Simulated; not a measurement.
## Na on Cu(110): change of the work function

How does Na on the hollow site change the work function of Cu(110) as the layer fills?

Program: an electronic-structure code. Level of theory: plane-wave DFT, PBE, built-in PAW. Results are calculated unless marked as measured.

## (1) The starting structure

The cell holds 4 atoms: 4 Cu. Cell: a = 3.610 Å, b = 2.553 Å, c = 21.829 Å, α = 90.0°, β = 90.0°, γ = 90.0°. Vacuum lies along c.

## (2) The clean slab

The bare slab comes first, as the zero from which every change is counted. The two lowest layers are held at bulk places and the upper ones relax. The dipole correction removes the false field that a one-sided slab makes across the periodic vacuum, so each face gets a flat vacuum level of its own.

input.yaml

```yaml
crystal:
  lattice:
    - [3.61, 0.0, 0.0]
    - [0.0, 2.5526554801, 0.0]
    - [0.0, 0.0, 21.8289832201]
  atoms:
    - { symbol: Cu, position: [0.5, 0.5, 0.412295887] }
    - { symbol: Cu, position: [0.0, 0.0, 0.4707652957] }
    - { symbol: Cu, position: [0.5, 0.5, 0.5292347043] }
    - { symbol: Cu, position: [0.0, 0.0, 0.587704113] }
kpoints:
  mp_grid: { grid: [12, 12, 1] }
hamiltonian:
  xc: pbe
scf:
  occupations: { method: fermi_dirac, width: 0.1 }
  convergence: { dr2_threshold: 1.0e-08 }
efield:
  axis: 3
  dipole_correction: true
  ramp_position: 0.97
  ramp_width: 0.06
relax:
  f_tol: 0.02
  max_steps: 60
  constraints: [{ sites: [0, 1] }]
output:
  write_potential: true
  write_density: true
  volumetric_format: npy
```

Run with:

```
> dft run input.yaml --threads 4 --pin off --max-ram 16384MiB --backend cpu --events-out ev --progress --plain --runs-dir out
```

Numbers of over 12 decimals in the logs are rounded to 6 here.

What it wrote:

```text
Engine: dft, aarch64-unknown-linux-gnu
Pseudopotentials: kind: paw
Pseudopotential: Cu, paw, valence charge 19, recommended cutoff 420 eV (normal), Cu.paw
Functional definition: PBE
  parameter kappa = 0.804
  parameter beta = 0.066725
  exchange = pbe_x(kappa = kappa, mu = beta*pi^2/3)
  correlation = pbe_c(beta = beta)
Crystal: 4 atoms, lattice volume = 201.156 Å³
Basis set: ecut = 420 eV, 3941 PW (Γ), exchange–correlation on 50×36×300 points (8 copies of the dense FFT grid, shifted against one another)
Bands: 46, of which v1, the nominal top of the filled ones, is band 38 counted from 1 (37 counted from 0)
Symmetry: 4 space group operations
k-points: 49 of 144
Non-local potential: Cu, projectors of the file, l = 0: 3, l = 1: 2, l = 2: 3, l = 3: 1
PAW form: soft (Blöchl's): semilocal exchange-correlation on the pseudo side does not see the compensation charge
PAW one-centre angular grid: Cu, 590 points (default); XC on 64 Gauss nodes
Initial density: superposition of atomic densities (neutral atoms: chi_scale 0, normalization atom), corrected by the library's trained network
Initial wavefunctions: pseudopotential atomic-orbital guess
Functional: x = pbe(κ = 0.804, μ = 0.219515), c = pbe(β = 0.066725)
SCF iter   1: F=—  HF=-26498.839620 eV  |F-HF|=—  |Δ(HF+E_count)|=         —  Δρ=1.83e-3  dr2=3.89e-2  ethr=1.77e-3  p=0.000 e·Å  D=1.06e-13 V/Å  ΔV_dip=-0.00 eV  dr2_dipole=1.81e-9  V_vac-E_F(+/−)=4.30/4.30 eV  ⟨swp⟩=8.6  Hψ=10023  notcnv=0  defer=21
efield: sawtooth ramp at fractional position 0.9700 (set: `efield.ramp_position`, or a place that a band, a saddle search or an elastic batch's reference lends), width 0.0600; the density the first Hamiltonian is built on has a dipole p = 0.000 e·Å; the dipole correction subtracts the counter field D = 1.06e-13 V/Å, which shifts the + side's vacuum level by -0.00 eV against the − side's; the planar-averaged density in the ramp window peaks in size at 2.8e-6 e/Å³
preconditioner: auto → LDOS  [metal: Δε(μ)=0.026 eV  Ē_g=7.341 eV  σ=0.100 eV  W_gap=0.07  n_scr=38 (ndim 8)  ℏωp=17.4 eV  f_vac=0.693  D(μ)=1.55/eV (n_scr^D=8)  β→1.0]
SCF iter   2: F=—  HF=-26498.849870 eV  |F-HF|=—  |Δ(HF+E_count)|=   1.03e-2  Δρ=4.30e-3  dr2=2.76e-2  ethr=5.11e-5  p=0.000 e·Å  D=3.40e-5 V/Å  ΔV_dip=-0.00 eV  dr2_dipole=5.64e-8  V_vac-E_F(+/−)=4.39/4.39 eV  ⟨swp⟩=2.1  Hψ=4075  notcnv=0  defer=70
SCF iter   3: F=—  HF=-26498.844260 eV  |F-HF|=—  |Δ(HF+E_count)|=   5.61e-3  Δρ=8.28e-4  dr2=2.23e-3  ethr=3.63e-5  p=0.000 e·Å  D=1.32e-5 V/Å  ΔV_dip=-0.00 eV  dr2_dipole=4.16e-9  V_vac-E_F(+/−)=4.39/4.39 eV  ⟨swp⟩=2.1  Hψ=2910  notcnv=0  defer=70
SCF iter   4: F=—  HF=-26498.844465 eV  |F-HF|=—  |Δ(HF+E_count)|=   2.05e-4  Δρ=7.03e-4  dr2=8.80e-4  ethr=2.94e-6  p=0.000 e·Å  D=1.59e-5 V/Å  ΔV_dip=-0.00 eV  dr2_dipole=8.09e-10  V_vac-E_F(+/−)=4.38/4.38 eV  ⟨swp⟩=2.0  Hψ=3327  notcnv=0  defer=70
SCF iter   5: F=—  HF=-26498.844446 eV  |F-HF|=—  |Δ(HF+E_count)|=   1.91e-5  Δρ=3.29e-4  dr2=1.36e-4  ethr=1.16e-6  p=0.000 e·Å  D=8.78e-6 V/Å  ΔV_dip=-0.00 eV  dr2_dipole=4.02e-9  V_vac-E_F(+/−)=4.40/4.40 eV  ⟨swp⟩=2.0  Hψ=3374  notcnv=0  defer=70
SCF iter   6: F=—  HF=-26498.844437 eV  |F-HF|=—  |Δ(HF+E_count)|=   9.29e-6  Δρ=1.60e-4  dr2=3.83e-5  ethr=1.79e-7  p=0.000 e·Å  D=8.06e-6 V/Å  ΔV_dip=-0.00 eV  dr2_dipole=3.90e-10  V_vac-E_F(+/−)=4.40/4.40 eV  ⟨swp⟩=2.0  Hψ=3190  notcnv=0  defer=70
SCF iter   7: F=—  HF=-26498.844451 eV  |F-HF|=—  |Δ(HF+E_count)|=   1.37e-5  Δρ=3.90e-5  dr2=3.52e-6  ethr=5.04e-8  p=0.000 e·Å  D=5.05e-6 V/Å  ΔV_dip=-0.00 eV  dr2_dipole=8.10e-10  V_vac-E_F(+/−)=4.40/4.40 eV  ⟨swp⟩=2.0  Hψ=3148  notcnv=0  defer=70
SCF iter   8: F=—  HF=-26498.844410 eV  |F-HF|=—  |Δ(HF+E_count)|=   4.11e-5  Δρ=2.98e-5  dr2=1.11e-6  ethr=4.63e-9  p=0.000 e·Å  D=4.46e-6 V/Å  ΔV_dip=-0.00 eV  dr2_dipole=1.52e-9  V_vac-E_F(+/−)=4.41/4.41 eV  ⟨swp⟩=2.1  Hψ=3322  notcnv=0  defer=70
SCF iter   9: F=—  HF=-26498.844409 eV  |F-HF|=—  |Δ(HF+E_count)|=   5.06e-7  Δρ=6.35e-6  dr2=4.66e-8  ethr=1.46e-9  p=0.000 e·Å  D=3.61e-8 V/Å  ΔV_dip=-0.00 eV  dr2_dipole=3.83e-10  V_vac-E_F(+/−)=4.41/4.41 eV  ⟨swp⟩=2.0  Hψ=3183  notcnv=0  defer=70
SCF iter  10: F=—  HF=-26498.844410 eV  |F-HF|=—  |Δ(HF+E_count)|=   6.09e-7  Δρ=7.32e-6  dr2=7.28e-8  ethr=1.32e-11  p=0.000 e·Å  D=1.52e-6 V/Å  ΔV_dip=-0.00 eV  dr2_dipole=1.45e-10  V_vac-E_F(+/−)=4.41/4.41 eV  ⟨swp⟩=9.8  Hψ=15612  notcnv=0
SCF iter  11: F=—  HF=-26498.844410 eV  |F-HF|=—  |Δ(HF+E_count)|=   3.21e-8  Δρ=4.38e-6  dr2=2.56e-8  ethr=6.13e-11  p=-0.000 e·Å  D=-3.92e-7 V/Å  ΔV_dip=0.00 eV  dr2_dipole=9.38e-11  V_vac-E_F(+/−)=4.41/4.41 eV  ⟨swp⟩=2.0  Hψ=3419  notcnv=0  defer=61
SCF iter  12: F=-26498.844410 eV  HF=-26498.844410 eV  |F-HF|=4.57e-9  |Δ(HF+E_count)|=   3.61e-8  Δρ=7.69e-7  dr2=8.91e-10  ethr=1.32e-11  p=0.000 e·Å  D=9.59e-8 V/Å  ΔV_dip=-0.00 eV  dr2_dipole=1.50e-12  V_vac-E_F(+/−)=4.41/4.41 eV  ⟨swp⟩=8.8  Hψ=13776  notcnv=0
SCF 1 converged in 12 iterations: F = -26498.844410 eV  dr2 = 8.91e-10
  greatest PAW one-centre occupation: 1.000 electrons in one spin orbital (limit 2), on the Cu atom at site 0 (counted from 0), in its partial waves of l = 0
relax step   1: F+E_penalty+E_count = -26498.84440968 eV  Δ(F+E_penalty+E_count) = +0.000e0 eV  max|allowed force component| = 4.337e-1 eV/Å  Δτ_max = 0.0000 Å  (12 SCF iters, accepted)
Initial density: handed on by an earlier stage of this run
Initial wavefunctions: those handed on with the density
iter 1 solved again at ethr=2.74e-6 eV; its pass at ethr=3.10e-3 eV (dr2=2.08e-3 eV) is discarded
SCF iter   1: F=—  HF=-26498.856507 eV  |F-HF|=—  |Δ(HF+E_count)|=         —  Δρ=1.47e-3  dr2=2.03e-3  ethr=2.74e-6  p=0.000 e·Å  D=2.87e-7 V/Å  ΔV_dip=-0.00 eV  dr2_dipole=7.89e-6  V_vac-E_F(+/−)=4.41/4.41 eV  ⟨swp⟩=2.4  Hψ=7328  notcnv=0  defer=69
efield: sawtooth ramp at fractional position 0.9700 (set: `efield.ramp_position`, or a place that a band, a saddle search or an elastic batch's reference lends), width 0.0600; the density the first Hamiltonian is built on has a dipole p = 0.000 e·Å; the dipole correction subtracts the counter field D = 2.87e-7 V/Å, which shifts the + side's vacuum level by -0.00 eV against the − side's; the planar-averaged density in the ramp window peaks in size at 3.4e-6 e/Å³
preconditioner: auto → LDOS  [metal: Δε(μ)=0.060 eV  Ē_g=7.457 eV  σ=0.100 eV  W_gap=0.15  n_scr=38 (ndim 8)  ℏωp=17.4 eV  f_vac=0.692  D(μ)=1.63/eV (n_scr^D=8)  β→1.0]
[...]
SCF iter   6: F=—  HF=-26498.855709 eV  |F-HF|=—  |Δ(HF+E_count)|=   6.74e-7  Δρ=1.18e-5  dr2=4.45e-7  ethr=1.14e-8  p=-0.000 e·Å  D=-4.32e-5 V/Å  ΔV_dip=0.00 eV  dr2_dipole=9.52e-8  V_vac-E_F(+/−)=4.42/4.41 eV  ⟨swp⟩=2.0  Hψ=3175  notcnv=0  defer=69
SCF iter   7: F=—  HF=-26498.855710 eV  |F-HF|=—  |Δ(HF+E_count)|=   8.10e-7  Δρ=1.42e-5  dr2=2.37e-7  ethr=5.86e-10  p=-0.000 e·Å  D=-2.57e-5 V/Å  ΔV_dip=0.00 eV  dr2_dipole=4.48e-10  V_vac-E_F(+/−)=4.41/4.41 eV  ⟨swp⟩=3.6  Hψ=4531  notcnv=0  defer=69
SCF iter   8: F=—  HF=-26498.855710 eV  |F-HF|=—  |Δ(HF+E_count)|=   6.54e-8  Δρ=3.90e-6  dr2=2.56e-8  ethr=3.11e-10  p=-0.000 e·Å  D=-1.95e-5 V/Å  ΔV_dip=0.00 eV  dr2_dipole=2.48e-11  V_vac-E_F(+/−)=4.41/4.41 eV  ⟨swp⟩=2.0  Hψ=3159  notcnv=0  defer=69
SCF iter   9: F=-26498.855710 eV  HF=-26498.855710 eV  |F-HF|=7.00e-9  |Δ(HF+E_count)|=   5.23e-8  Δρ=1.91e-6  dr2=7.75e-9  ethr=1.32e-11  p=-0.000 e·Å  D=-1.52e-5 V/Å  ΔV_dip=0.00 eV  dr2_dipole=1.50e-10  V_vac-E_F(+/−)=4.41/4.41 eV  ⟨swp⟩=9.0  Hψ=14755  notcnv=0
SCF 2 converged in 9 iterations: F = -26498.855710 eV  dr2 = 7.75e-9
relax step   2: F+E_penalty+E_count = -26498.85571010 eV  Δ(F+E_penalty+E_count) = -1.130e-2 eV  max|allowed force component| = 3.031e-1 eV/Å  Δτ_max = 0.0205 Å  (9 SCF iters, accepted)
SCF iter   1: F=—  HF=-26498.870325 eV  |F-HF|=—  |Δ(HF+E_count)|=         —  Δρ=3.28e-3  dr2=1.04e-2  ethr=1.38e-4  p=-0.000 e·Å  D=-1.53e-5 V/Å  ΔV_dip=0.00 eV  dr2_dipole=6.45e-5  V_vac-E_F(+/−)=4.42/4.42 eV  ⟨swp⟩=4.6  Hψ=5913  notcnv=0  defer=69
efield: sawtooth ramp at fractional position 0.9700 (set: `efield.ramp_position`, or a place that a band, a saddle search or an elastic batch's reference lends), width 0.0600; the density the first Hamiltonian is built on has a dipole p = -0.000 e·Å; the dipole correction subtracts the counter field D = -1.53e-5 V/Å, which shifts the + side's vacuum level by +0.00 eV against the − side's; the planar-averaged density in the ramp window peaks in size at 5.0e-6 e/Å³
preconditioner: auto → LDOS  [metal: Δε(μ)=0.062 eV  Ē_g=7.466 eV  σ=0.100 eV  W_gap=0.15  n_scr=38 (ndim 8)  ℏωp=17.4 eV  f_vac=0.693  D(μ)=1.60/eV (n_scr^D=8)  β→1.0]
SCF iter   2: F=—  HF=-26498.867857 eV  |F-HF|=—  |Δ(HF+E_count)|=   2.47e-3  Δρ=2.53e-3  dr2=9.92e-3  ethr=1.36e-5  p=-0.001 e·Å  D=-6.25e-4 V/Å  ΔV_dip=0.01 eV  dr2_dipole=2.97e-4  V_vac-E_F(+/−)=4.46/4.44 eV  ⟨swp⟩=2.0  Hψ=4766  notcnv=0  defer=67
SCF iter   3: F=—  HF=-26498.868105 eV  |F-HF|=—  |Δ(HF+E_count)|=   2.49e-4  Δρ=2.95e-3  dr2=1.06e-2  ethr=1.31e-5  p=0.001 e·Å  D=4.83e-4 V/Å  ΔV_dip=-0.01 eV  dr2_dipole=3.94e-5  V_vac-E_F(+/−)=4.42/4.43 eV  ⟨swp⟩=2.0  Hψ=4201  notcnv=0  defer=67
SCF iter   4: F=—  HF=-26498.866901 eV  |F-HF|=—  |Δ(HF+E_count)|=   1.20e-3  Δρ=1.88e-3  dr2=4.37e-3  ethr=1.31e-5  p=0.000 e·Å  D=2.41e-4 V/Å  ΔV_dip=-0.01 eV  dr2_dipole=1.68e-5  V_vac-E_F(+/−)=4.42/4.43 eV  ⟨swp⟩=1.0  Hψ=2189  notcnv=0  defer=67
SCF iter   5: F=—  HF=-26498.866139 eV  |F-HF|=—  |Δ(HF+E_count)|=   7.61e-4  Δρ=4.79e-4  dr2=2.67e-4  ethr=5.75e-6  p=-0.000 e·Å  D=-1.94e-4 V/Å  ΔV_dip=0.00 eV  dr2_dipole=4.24e-7  V_vac-E_F(+/−)=4.43/4.43 eV  ⟨swp⟩=2.0  Hψ=3232  notcnv=0  defer=67
SCF iter   6: F=—  HF=-26498.866075 eV  |F-HF|=—  |Δ(HF+E_count)|=   6.42e-5  Δρ=6.53e-5  dr2=7.23e-6  ethr=3.51e-7  p=-0.000 e·Å  D=-2.68e-4 V/Å  ΔV_dip=0.01 eV  dr2_dipole=2.93e-7  V_vac-E_F(+/−)=4.43/4.43 eV  ⟨swp⟩=2.0  Hψ=3246  notcnv=0  defer=67
SCF iter   7: F=—  HF=-26498.866019 eV  |F-HF|=—  |Δ(HF+E_count)|=   5.56e-5  Δρ=3.49e-5  dr2=2.80e-6  ethr=9.52e-9  p=-0.000 e·Å  D=-3.00e-4 V/Å  ΔV_dip=0.01 eV  dr2_dipole=3.05e-7  V_vac-E_F(+/−)=4.43/4.43 eV  ⟨swp⟩=2.0  Hψ=3994  notcnv=0  defer=67
SCF iter   8: F=—  HF=-26498.866020 eV  |F-HF|=—  |Δ(HF+E_count)|=   3.36e-7  Δρ=3.28e-5  dr2=1.56e-6  ethr=3.69e-9  p=-0.000 e·Å  D=-3.00e-4 V/Å  ΔV_dip=0.01 eV  dr2_dipole=7.27e-8  V_vac-E_F(+/−)=4.43/4.43 eV  ⟨swp⟩=2.0  Hψ=3106  notcnv=0  defer=67
SCF iter   9: F=—  HF=-26498.866020 eV  |F-HF|=—  |Δ(HF+E_count)|=   3.69e-8  Δρ=5.54e-6  dr2=1.37e-7  ethr=2.06e-9  p=-0.000 e·Å  D=-3.03e-4 V/Å  ΔV_dip=0.01 eV  dr2_dipole=2.28e-8  V_vac-E_F(+/−)=4.43/4.43 eV  ⟨swp⟩=2.0  Hψ=3035  notcnv=0  defer=67
SCF iter  10: F=-26498.866020 eV  HF=-26498.866020 eV  |F-HF|=6.27e-8  |Δ(HF+E_count)|=   1.36e-7  Δρ=1.68e-6  dr2=5.92e-9  ethr=1.32e-11  p=-0.000 e·Å  D=-3.04e-4 V/Å  ΔV_dip=0.01 eV  dr2_dipole=2.60e-10  V_vac-E_F(+/−)=4.43/4.43 eV  ⟨swp⟩=7.9  Hψ=15803  notcnv=0
SCF 3 converged in 10 iterations: F = -26498.866020 eV  dr2 = 5.92e-9
relax step   3: F+E_penalty+E_count = -26498.86601991 eV  Δ(F+E_penalty+E_count) = -1.031e-2 eV  max|allowed force component| = 6.178e-3 eV/Å  Δτ_max = 0.0556 Å  (10 SCF iters, accepted)
NSCF: frozen V_eff on 49 k-points
the search or the solves at the SCF's close seem to have found levels that the self-consistency loop had missed (the run counts 1). By its estimate they hold under 1e-12 electrons; where the run keeps them, the occupations were computed again with them
WARN: The input density's exchange-correlation potential varies sharply where the density is thin. Do not read a vacuum level from v_tot or v_xc, or from such a field of the output density. On a cell that repeats whose density bears no net charge and no dipole along the vacuum's axis use v_es (v_loc + v_h of the components); under efield.dipole_correction with no amplitude use v_es + v_field, which holds any external [...]
SCF converged after 10 iterations
Free energy (F): -26498.866020 eV
Harris-Foulkes:  -26498.866020 eV  (|F-HF|=6.27e-8)
Internal energy: -26498.813342 eV  (E = F + TS)
E sigma→0 (E₀):  -26498.839681 eV
Entropy (-TS):   -0.052678 eV (-13.170 meV/atom)
Fermi energy:    0.599702 eV
Dipole field:    D = -0.000325 V/Å  (p = -0.000362 e·Å, saw-weighted, corrected)
Work function:   Φ+ = 4.4340 eV   Φ− = 4.4269 eV
Levels:          The Fermi level and band energies are counted from a zero that moves with the ramp; work functions are not
--- Per-component energies (eV) ---
  E_band       = -2645.086871
  E_kinetic    = 1197.356169
  E_local      = -139158.538289  (includes V_loc(G=0)·N_el)
  E_nonlocal   = 1570.109886
  E_hartree    = 68014.072616
  E_xc         = -353.452587
  E_vxc        = -455.672866  (∫ρ·V_xc dr)
  E_paw        = -6661.783575  (= ΣΔE_a)
  E_vpaw       = -1826.478682  (= ΣTr[D̂ρ^β])
  E_aug_tail   = 0.001113  (compensation charges beyond the density's cutoff)
  E_efield     = 0.000000  (sawtooth field / dipole correction)
  E_vefield    = 0.000260  (∫n·V_field dr)
  E_ewald      = 48893.421326
  E_smearing   = -0.052678  (= −TS)
  E_closure    = 0.000000  (closes the sum)
  Σ components = -26498.866020   (vs F -26498.866020, Δ=0.00e0)
--- Forces (eV/Å), atoms counted from 1 ---
  atom   1  Cu     0.00000000     0.00000000     0.39489467
  atom   2  Cu     0.00000000     0.00000000    -0.39547061
  atom   3  Cu     0.00000000     0.00000000     0.00617840
  atom   4  Cu     0.00000000     0.00000000    -0.00556464
  max |Σ_I F_I| component: 3.78e-5 eV/Å
--- Band table (eV; the first three rows and the last of 49) ---
  k-point 0: bands = [... 34 lower, -1.1118, -0.9747, -0.9585, -0.7847, -0.0266, 2.7061, 3.7012, 4.5938, ... 4 higher]
  k-point 1: bands = [... 34 lower, -1.0342, -1.0075, -0.8924, -0.8681, 0.1231, 2.8767, 4.0118, 4.7516, ... 4 higher]
  k-point 2: bands = [... 34 lower, -1.0976, -1.0026, -0.9500, -0.8175, 0.5503, 3.3665, 4.8493, 5.2218, ... 4 higher]
  k-point 48: bands = [... 34 lower, -0.8274, -0.7855, 1.2466, 1.2826, 4.3491, 4.4451, 4.8089, 4.8495, ... 4 higher]
--- Relaxed structure (3 steps of the walk, 3 accepted, 0 SCFs on fresh bases) ---
  F+E_penalty+E_count = -26498.86601991 eV   max|allowed force component| = 6.178e-3 eV/Å
  atoms:
    - { symbol: Cu, position: [0.5, 0.5, 0.412296] }
    - { symbol: Cu, position: [0.0, 0.0, 0.4707652957] }
    - { symbol: Cu, position: [0.5, 0.5, 0.532718] }
    - { symbol: Cu, position: [0.0, 0.0, 0.586149] }
```

Run time: 61 s. Hardware: 4 threads of Arm Neoverse N1, shared host; peak memory 0.68 GiB.

The steps of the relaxation:

| step | energy less that of the first step (eV) | largest force component (eV/Å) |
| --- | --- | --- |
| 1 | 0.0000 | 0.4337 |
| 2 | -0.0113 | 0.3031 |
| 3 | -0.0216 | 0.0062 |

The run keeps the 4 symmetry operations that it works with, so distortions that break them were not tested.

The atoms that moved most (Å):

```csv
atom,dx,dy,dz,length
Cu3,0.000,0.000,0.076,0.076
Cu4,0.000,0.000,-0.034,0.034
```

Final coordinates:

```xyz
4
Lattice="3.6100 0.0000 0.0000 0.0000 2.5527 0.0000 0.0000 0.0000 21.8290" Properties=species:S:1:pos:R:3
Cu    1.8050    1.2763    9.0000
Cu    0.0000    0.0000   10.2763
Cu    1.8050    1.2763   11.6287
Cu    0.0000    0.0000   12.7950
```

This step gave:

| Property | Result |
| --- | --- |
| energy at zero smearing | -26498.8397 eV |
| work function, upper face | 4.434 eV |
| dipole along the normal | -3.62e-4 e·Å |

Running mean over 1.276 Å of the planar mean; the ramp of the sawtooth is left out. Table of electron's electrostatic potential energy less the Fermi level by z:

z (Å), electron's electrostatic potential energy less the Fermi level (eV) and a bar from the least value:
```
      3.0       4.43 ##############################
      3.5       4.43 ##############################
      4.0       4.43 ##############################
      4.5       4.43 ##############################
      5.0       4.43 ##############################
      5.5       4.42 ##############################
      6.0       4.40 ##############################
      6.5       4.35 ##############################
      7.0       4.17 #############################
      7.5       3.53 ############################
      8.0       0.97 #######################
      8.5      -3.83 ############
      9.0      -7.52 #####
      9.5      -8.51 ##
     10.0      -8.65 ##
     10.5      -8.34 ###
     11.0      -8.19 ###
     11.5      -8.78 ##
     12.0      -9.65 
     12.5      -9.29 #
     13.0      -6.67 ######
     13.5      -1.85 #################
     14.0       2.39 ##########################
     14.5       3.90 #############################
     15.0       4.28 ##############################
     15.5       4.39 ##############################
     16.0       4.42 ##############################
     16.5       4.43 ##############################
     17.0       4.43 ##############################
     17.5       4.43 ##############################
     18.0       4.43 ##############################
     18.5       4.43 ##############################
```

The relaxation took 3 steps and lowered the energy by 0.022 eV; the largest force on the free atoms ends at 0.0062 eV/Å.

The work function of the upper face is 4.43 eV.

(Part 1 of 4 ends here.)

[Logs are printed without paths, hosts, clocks, repeated set-up lines and the standing remarks that a program may print on its own settings, such as how far it seeks lower states.]

[Hosts, paths, dates, database ids (printed as entryN), source tags and the programs' standing remarks are cut or masked in the printed files.]

[Maps of the electrostatic potential energy from the program leave out the sawtooth potential of an applied field or a dipole correction, so their vacuum need not be flat; planar profiles and work functions include it.]
